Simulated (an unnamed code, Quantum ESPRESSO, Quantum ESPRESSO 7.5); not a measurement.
# Ballistic transmission: C2 in line between two Ga chains

How well does the junction conduct in the ballistic limit? It is: C2 in line between two Ga chains.

Method: plane-wave DFT, PBEsol, GBRV ultrasoft pseudopotentials (cross-check by the unnamed code with PAW datasets), in Quantum ESPRESSO 7.5.

### 1. Starting point

The cell holds 12 atoms: 10 Ga and 2 C. Its edges and angles: a = 7.500 Å, b = 7.500 Å, c = 27.887 Å, α = 90.0°, β = 90.0°, γ = 90.0°. Regions: left lead, 5 atoms (5 Ga); channel, 2 atoms (2 C); right lead, 5 atoms (5 Ga). Vacuum lies along a and b. The structure is stacked along c, and the current runs across the ab planes.

Structure file:

```cif
data_structure
_symmetry_space_group_name_H-M 'P 1'
_symmetry_Int_Tables_number 1
_cell_length_a 7.5000
_cell_length_b 7.5000
_cell_length_c 27.8868
_cell_angle_alpha 90.000
_cell_angle_beta 90.000
_cell_angle_gamma 90.000
_cell_volume 1568.63
loop_
_atom_site_label
_atom_site_type_symbol
_atom_site_fract_x
_atom_site_fract_y
_atom_site_fract_z
_atom_site_occupancy
Ga1 Ga 0.50000 0.50000 0.00000 1
Ga2 Ga 0.50000 0.50000 0.09144 1
Ga3 Ga 0.50000 0.50000 0.18288 1
Ga4 Ga 0.50000 0.50000 0.27432 1
Ga5 Ga 0.50000 0.50000 0.36576 1
C6 C 0.50000 0.50000 0.43205 1
C7 C 0.50000 0.50000 0.47651 1
Ga8 Ga 0.50000 0.50000 0.54279 1
Ga9 Ga 0.50000 0.50000 0.63424 1
Ga10 Ga 0.50000 0.50000 0.72568 1
Ga11 Ga 0.50000 0.50000 0.81712 1
Ga12 Ga 0.50000 0.50000 0.90856 1
```

### 2. SCF with pw.x

One periodic cell holds a stretch of lead, the junction and more lead; the atoms stay as built.

File scf.in:

```
&control
  prefix = 'scf'
  outdir = './out'
  pseudo_dir = './pseudo'
  calculation = 'scf'
  tprnfor = .true.
/
&system
  ibrav = 0
  nat = 12
  ntyp = 2
  ecutwfc = 34
  ecutrho = 170
  occupations = 'smearing'
  smearing = 'mv'
  degauss = 0.01
/
&electrons
  conv_thr = 1e-07
  mixing_beta = 0.25
  electron_maxstep = 120
  mixing_mode = 'local-TF'
/
ATOMIC_SPECIES
  Ga  69.7230  ga_pbesol_v1.4.uspp.F.UPF
  C   12.0110  c_pbesol_v1.2.uspp.F.UPF
CELL_PARAMETERS angstrom
  7.50000000000000 0.00000000000000 0.00000000000000
  0.00000000000000 7.50000000000000 0.00000000000000
  0.00000000000000 0.00000000000000 27.88680000000000
ATOMIC_POSITIONS crystal
  Ga  0.500000000000 0.500000000000 0.000000000000
  Ga  0.500000000000 0.500000000000 0.091441111924
  Ga  0.500000000000 0.500000000000 0.182882223848
  Ga  0.500000000000 0.500000000000 0.274323335772
  Ga  0.500000000000 0.500000000000 0.365764447696
  C   0.500000000000 0.500000000000 0.432046703100
  C   0.500000000000 0.500000000000 0.476512184976
  Ga  0.500000000000 0.500000000000 0.542794440380
  Ga  0.500000000000 0.500000000000 0.634235552304
  Ga  0.500000000000 0.500000000000 0.725676664228
  Ga  0.500000000000 0.500000000000 0.817117776152
  Ga  0.500000000000 0.500000000000 0.908558888076
K_POINTS automatic
  1 1 3 0 0 0
```

Run with:

```bash
> OMP_NUM_THREADS=1 mpirun -n 2 pw.x -nk 1 -in scf.in > scf.out
```

The log of the run:

```text
Program PWSCF v.7.5 starts
[citation notice left out]

     Parallel version (MPI & OpenMP), running on       2 processor cores
     Number of MPI processes:                 2
     Threads/MPI process:                     1

     MPI processes distributed on     1 nodes
[...]
Current dimensions of program PWSCF are:
     Max number of different atomic species (ntypx) = 10
     Max number of k-points (npk) =  40000
     Max angular momentum in pseudopotentials (lmaxx) =  4
     Message from routine setup:
     using ibrav=0 with symmetry is DISCOURAGED, use correct ibrav instead

     R & G space division:  proc/nbgrp/npool/nimage =       2
     Subspace diagonalization in iterative solution of the eigenvalue problem:
     a serial algorithm will be used

     Parallelization info
     --------------------
     sticks:   dense  smooth     PW     G-vecs:    dense   smooth      PW
     Min        1354    1088    276               198154   141724   18122
     Max        1355    1089    277               198173   141735   18129
     Sum        2709    2177    553               396327   283459   36251

     Using Slab Decomposition

     bravais-lattice index     =            0
     lattice parameter (alat)  =      14.1729  a.u.
     unit-cell volume          =   10585.6568 (a.u.)^3
     number of atoms/cell      =           12
     number of atomic types    =            2
     number of electrons       =       198.00
     number of Kohn-Sham states=          119
     kinetic-energy cutoff     =      34.0000  Ry
     charge density cutoff     =     170.0000  Ry
     scf convergence threshold =      1.0E-07
     mixing beta               =       0.2500
     number of iterations used =            8  local-TF  mixing
     Exchange-correlation= SLA  PW   PSX  PSC
                           (   1   4  10   8   0   0   0)

     celldm(1)=  14.172946  celldm(2)=   0.000000  celldm(3)=   0.000000
     celldm(4)=   0.000000  celldm(5)=   0.000000  celldm(6)=   0.000000

     crystal axes: (cart. coord. in units of alat)
               a(1) = (   1.000000   0.000000   0.000000 )
               a(2) = (   0.000000   1.000000   0.000000 )
               a(3) = (   0.000000   0.000000   3.718240 )

     reciprocal axes: (cart. coord. in units 2 pi/alat)
               b(1) = (  1.000000  0.000000  0.000000 )
               b(2) = (  0.000000  1.000000  0.000000 )
               b(3) = (  0.000000  0.000000  0.268944 )

     PseudoPot. # 1 for Ga read from file:
     ./pseudo/ga_pbesol_v1.4.uspp.F.UPF
     Pseudo is Ultrasoft + core correction, Zval = 19.0
     Generated by new atomic code, or converted to UPF format
     Using radial grid of  871 points,  6 beta functions with:
                l(1) =   0
                l(2) =   0
                l(3) =   1
                l(4) =   1
                l(5) =   2
                l(6) =   2
     Q(r) pseudized with  8 coefficients,  rinner =    1.250   1.250   1.250
                                                       1.250   1.250

     PseudoPot. # 2 for C  read from file:
     ./pseudo/c_pbesol_v1.2.uspp.F.UPF
     Pseudo is Ultrasoft + core correction, Zval =  4.0
     Generated by new atomic code, or converted to UPF format
     Using radial grid of  721 points,  4 beta functions with:
                l(1) =   0
                l(2) =   0
                l(3) =   1
                l(4) =   1
     Q(r) pseudized with  8 coefficients,  rinner =    1.100   1.100   1.100

     atomic species   valence    mass     pseudopotential
     Ga               19.00    69.72300     Ga( 1.00)
     C                 4.00    12.01100     C ( 1.00)

      8 Sym. Ops. (no inversion) found

   Cartesian axes

     site n.     atom                  positions (alat units)
         1        Ga     tau(   1) = (   0.5000000   0.5000000   0.0000000  )
         2        Ga     tau(   2) = (   0.5000000   0.5000000   0.3400000  )
         3        Ga     tau(   3) = (   0.5000000   0.5000000   0.6800000  )
         4        Ga     tau(   4) = (   0.5000000   0.5000000   1.0200000  )
         5        Ga     tau(   5) = (   0.5000000   0.5000000   1.3600000  )
         6        C      tau(   6) = (   0.5000000   0.5000000   1.6064533  )
         7        C      tau(   7) = (   0.5000000   0.5000000   1.7717867  )
         8        Ga     tau(   8) = (   0.5000000   0.5000000   2.0182400  )
         9        Ga     tau(   9) = (   0.5000000   0.5000000   2.3582400  )
        10        Ga     tau(  10) = (   0.5000000   0.5000000   2.6982400  )
        11        Ga     tau(  11) = (   0.5000000   0.5000000   3.0382400  )
        12        Ga     tau(  12) = (   0.5000000   0.5000000   3.3782400  )

     number of k points=     2  Marzari-Vanderbilt smearing, width (Ry)=  0.0100
                       cart. coord. in units 2pi/alat
        k(    1) = (   0.0000000   0.0000000   0.0000000), wk =   0.6666667
        k(    2) = (   0.0000000   0.0000000   0.0896481), wk =   1.3333333

     Dense  grid:   396327 G-vectors     FFT dimensions: (  60,  60, 225)

     Smooth grid:   283459 G-vectors     FFT dimensions: (  54,  54, 200)

     Estimated max dynamical RAM per process >     916.15 MB

     Estimated total dynamical RAM >       1.79 GB

     Initial potential from superposition of free atoms

     starting charge     187.9999, renormalised to     198.0000

     negative rho (up, down):  5.378E-03 0.000E+00
     Starting wfcs are  128 randomized atomic wfcs

     total cpu time spent up to now is        5.9 secs

     per-process dynamical memory:   248.8 Mb

     Self-consistent Calculation

     iteration #  1     ecut=    34.00 Ry     beta= 0.25
     Davidson diagonalization with overlap
     ethr =  1.00E-02,  avg # of iterations = 13.5

     negative rho (up, down):  1.425E-01 0.000E+00

     total cpu time spent up to now is       32.5 secs

     total energy              =   -4153.17112956 Ry
     estimated scf accuracy    <     369.67312794 Ry

     iteration #  2     ecut=    34.00 Ry     beta= 0.25
[...]
negative rho (up, down):  1.302E-01 0.000E+00

[...]
total energy              =   -4172.08808666 Ry
     estimated scf accuracy    <      24.35760424 Ry

     iteration #  3     ecut=    34.00 Ry     beta= 0.25
[...]
negative rho (up, down):  2.552E-01 0.000E+00

[...]
total energy              =   -4171.19964033 Ry
     estimated scf accuracy    <       6.61008241 Ry

     iteration #  4     ecut=    34.00 Ry     beta= 0.25
[...]
total energy              =   -4171.17050710 Ry
     estimated scf accuracy    <       1.49293175 Ry

     iteration # 10     ecut=    34.00 Ry     beta= 0.25
[...]
negative rho (up, down):  3.527E-01 0.000E+00

[...]
total energy              =   -4171.43217896 Ry
     estimated scf accuracy    <       0.05455092 Ry

     iteration # 11     ecut=    34.00 Ry     beta= 0.25
[...]
negative rho (up, down):  3.042E-01 0.000E+00

[...]
total energy              =   -4171.42756487 Ry
     estimated scf accuracy    <       0.07491975 Ry

     iteration # 12     ecut=    34.00 Ry     beta= 0.25
[...]
negative rho (up, down):  1.692E-01 0.000E+00

[...]
total energy              =   -4171.40557518 Ry
     estimated scf accuracy    <       0.07802899 Ry

     iteration # 13     ecut=    34.00 Ry     beta= 0.25
[...]
negative rho (up, down):  1.117E-01 0.000E+00

[...]
total energy              =   -4171.39860729 Ry
     estimated scf accuracy    <       0.07558360 Ry

     iteration # 14     ecut=    34.00 Ry     beta= 0.25
[...]
negative rho (up, down):  7.055E-02 0.000E+00

[...]
total energy              =   -4171.39502082 Ry
     estimated scf accuracy    <       0.03404043 Ry

[...]
iteration # 18     ecut=    34.00 Ry     beta= 0.25
[...]
negative rho (up, down):  4.843E-04 0.000E+00

[...]
total energy              =   -4171.38828370 Ry
     estimated scf accuracy    <       0.00012982 Ry

     iteration # 19     ecut=    34.00 Ry     beta= 0.25
[...]
negative rho (up, down):  3.739E-04 0.000E+00

[...]
total energy              =   -4171.38830542 Ry
     estimated scf accuracy    <       0.00002411 Ry

     iteration # 20     ecut=    34.00 Ry     beta= 0.25
[...]
negative rho (up, down):  3.651E-04 0.000E+00

[...]
total energy              =   -4171.38830869 Ry
     estimated scf accuracy    <       0.00000611 Ry

     iteration # 21     ecut=    34.00 Ry     beta= 0.25
[...]
negative rho (up, down):  3.194E-04 0.000E+00

[...]
total energy              =   -4171.38831290 Ry
     estimated scf accuracy    <       0.00000301 Ry

     iteration # 22     ecut=    34.00 Ry     beta= 0.25
[...]
negative rho (up, down):  3.229E-04 0.000E+00

[...]
total energy              =   -4171.38831333 Ry
     estimated scf accuracy    <       0.00000157 Ry

     iteration # 23     ecut=    34.00 Ry     beta= 0.25
[...]
negative rho (up, down):  3.302E-04 0.000E+00

[...]
total energy              =   -4171.38831351 Ry
     estimated scf accuracy    <       0.00000039 Ry

     iteration # 24     ecut=    34.00 Ry     beta= 0.25
[...]
negative rho (up, down):  3.261E-04 0.000E+00

[...]
total energy              =   -4171.38831369 Ry
     estimated scf accuracy    <       0.00000015 Ry

     iteration # 25     ecut=    34.00 Ry     beta= 0.25
[...]
negative rho (up, down):  3.173E-04 0.000E+00

[...]
End of self-consistent calculation

          k = 0.0000 0.0000 0.0000 ( 35409 PWs)   bands (ev):

   -96.8732 -96.8732 -96.8731 -96.8731 -96.7323 -96.7322 -96.6030 -96.6030
   -96.6030 -96.6030 -96.5507 -96.5507 -96.5500 -96.5500 -96.5410 -96.5410
   -96.5370 -96.5370 -96.5369 -96.5369 -96.5305 -96.5219 -96.5193 -96.5193
   -96.5193 -96.5193 -96.5078 -96.5072 -96.4810 -96.4809 -17.7471 -17.6341
   -17.4032 -17.3880 -17.3879 -17.3879 -17.3878 -17.3480 -17.3480 -17.3449
   -17.3449 -17.3201 -17.2407 -17.1728 -17.1728 -17.1375 -17.1375 -17.1316
   -17.1097 -17.1097 -17.1051 -17.1051 -17.1050 -17.1050 -17.0715 -17.0715
   -17.0612 -17.0611 -17.0472 -17.0471 -17.0347 -17.0347 -17.0292 -17.0291
   -17.0290 -17.0205 -17.0205 -17.0111 -17.0111 -17.0108 -17.0108 -16.9674
   -16.9674 -16.9166 -16.9166 -16.9158 -16.8987 -16.8987 -16.8240 -16.7777
   -16.1415 -10.6590  -9.4176  -9.1790  -9.0106  -8.5623  -8.2729  -7.5351
    -7.0222  -6.0272  -5.4394  -5.4394  -5.2773  -4.0137  -3.1070  -2.1075
    -2.1075  -2.0708  -2.0708  -1.6553  -1.6553  -1.6419  -1.5836  -1.5836
    -0.7520  -0.7520  -0.6905  -0.6905  -0.4648   0.4927   0.4927   0.5636
     0.5636   0.8850   1.0459   1.0792   1.2778   1.6404   1.7184

          k = 0.0000 0.0000 0.0896 ( 35470 PWs)   bands (ev):

   -96.8732 -96.8732 -96.8731 -96.8731 -96.7323 -96.7322 -96.6030 -96.6030
   -96.6030 -96.6030 -96.5507 -96.5507 -96.5500 -96.5500 -96.5411 -96.5410
   -96.5370 -96.5370 -96.5369 -96.5369 -96.5305 -96.5219 -96.5193 -96.5193
   -96.5193 -96.5193 -96.5078 -96.5072 -96.4810 -96.4809 -17.7471 -17.6341
   -17.4020 -17.3880 -17.3879 -17.3879 -17.3878 -17.3480 -17.3480 -17.3449
   -17.3449 -17.3243 -17.2340 -17.1728 -17.1728 -17.1381 -17.1376 -17.1376
   -17.1096 -17.1096 -17.1051 -17.1051 -17.1050 -17.1050 -17.0716 -17.0716
   -17.0612 -17.0611 -17.0472 -17.0471 -17.0347 -17.0347 -17.0292 -17.0291
   -17.0242 -17.0204 -17.0204 -17.0111 -17.0111 -17.0108 -17.0108 -16.9674
   -16.9674 -16.9186 -16.9166 -16.9166 -16.8987 -16.8987 -16.8225 -16.7782
   -16.1415 -10.6590  -9.4128  -9.2109  -8.9412  -8.6687  -8.1496  -7.6650
    -6.8873  -6.1637  -5.4394  -5.4394  -5.1379  -4.1622  -2.9535  -2.1441
    -2.1441  -1.9836  -1.9836  -1.8258  -1.8258  -1.7902  -1.3669  -1.3669
    -1.0605  -1.0605  -0.3402  -0.3402  -0.3177   0.0796   0.0796   0.9071
     0.9857   0.9958   0.9959   1.0346   1.2710   1.4360   1.4907

     the Fermi energy is    -1.9178 ev

!    total energy              =   -4171.38831376 Ry
     estimated scf accuracy    <       0.00000004 Ry
     smearing contrib. (-TS)   =       0.00318283 Ry
     internal energy E=F+TS    =   -4171.39149659 Ry

     The total energy is F=E-TS. E is the sum of the following terms:
     one-electron contribution =   -6360.63050011 Ry
     hartree contribution      =    3164.84948450 Ry
     xc contribution           =    -484.78071297 Ry
     ewald contribution        =    -490.82976801 Ry

     convergence has been achieved in  25 iterations

     negative rho (up, down):  3.173E-04 0.000E+00

     Forces acting on atoms (cartesian axes, Ry/au):

     atom    1 type  1   force =     0.00000000    0.00000000    0.00139495
     atom    2 type  1   force =     0.00000000    0.00000000    0.00462200
     atom    3 type  1   force =     0.00000000    0.00000000    0.00767688
     atom    4 type  1   force =     0.00000000    0.00000000    0.00968664
     atom    5 type  1   force =     0.00000000    0.00000000   -0.04679041
     atom    6 type  2   force =     0.00000000    0.00000000   -0.02599539
     atom    7 type  2   force =     0.00000000    0.00000000    0.02584129
     atom    8 type  1   force =     0.00000000    0.00000000    0.04692305
     atom    9 type  1   force =     0.00000000    0.00000000   -0.00970198
     atom   10 type  1   force =     0.00000000    0.00000000   -0.00770734
     atom   11 type  1   force =     0.00000000    0.00000000   -0.00459141
     atom   12 type  1   force =     0.00000000    0.00000000   -0.00135828

     Total force =     0.078020     Total SCF correction =     0.000591

[...]
=------------------------------------------------------------------------------=
   JOB DONE.
=------------------------------------------------------------------------------=
```

Elapsed: 6.9 min, on 2 MPI ranks of Arm Neoverse V1, shared host; peak memory 1.8 GiB.

Numbers from this step:

* free energy: -56754.6293 eV
* Fermi energy: -1.918 eV

The program's own clock; routines nest. Time by routine:

```tsv
routine	wall time (s)	calls
PWSCF	414.7	1
electrons	405.7	1
c_bands	296.2	25
cegterg	292.9	50
h_psi	166.8	256
fftw	136.8	35244
vloc_psi	121.3	256
sum_band	57.64	25
calbec	32.28	314
mix_rho	26.64	25
h_psi:calbec	22.08	256
newd	21.87	26
add_vuspsi	21.84	256
s_psi	21.76	256
```

The run needed 25 iterations to bring the estimated error under 1e-07 Ry; the largest force on any atom, held or free, is 1.21 eV/Å.

[end of part 1 of 4]

[Logs are printed without paths, hosts, clocks, repeated set-up lines and the standing remarks that a program may print on its own settings, such as how far it seeks lower states.]

[Hosts, paths, dates, database ids (printed as entryN), source tags and the programs' standing remarks are cut or masked in the printed files.]

[Maps of the electrostatic potential energy from the unnamed code leave out the sawtooth potential of an applied field or a dipole correction, so their vacuum need not be flat; planar profiles and work functions include it.]
